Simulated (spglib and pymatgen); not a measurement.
**Li₃H₃N₂: one structure**

Li$_{3}$H$_{3}$N$_{2}$: monoclinic, a = 3.7295 Å, b = 3.4605 Å, c = 5.1435 Å, α = 90.00°, β = 91.83°, γ = 90.00°.

Problem. Give the spacings of the planes (-1 1 3) and (2 3 -1) and the angle between them.

Solution. d(-1 1 3) = 1.434 Å, d(2 3 -1) = 0.966 Å, angle between normals 89.6°; both lie in the zone [-2 1 -1].

Problem. Give the spacings of the planes (-1 -1 2) and (212) and the angle between them.

Solution. d(-1 -1 2) = 1.825 Å, d(212) = 1.366 Å, angle between normals 100.5°; both lie in the zone [-4 6 1].

Problem. Give the spacings of the planes (1 0 -1) and (-1 2 0) and the angle between them.

Solution. d(1 0 -1) = 3.065 Å, d(-1 2 0) = 1.569 Å, angle between normals 109.8°; both lie in the zone [212].

The structure is the DFT-relaxed one (GGA, GGA+U or r2SCAN) of Materials Project entry mp-977164. (spglib and pymatgen; tolerance 0.01 Å.)
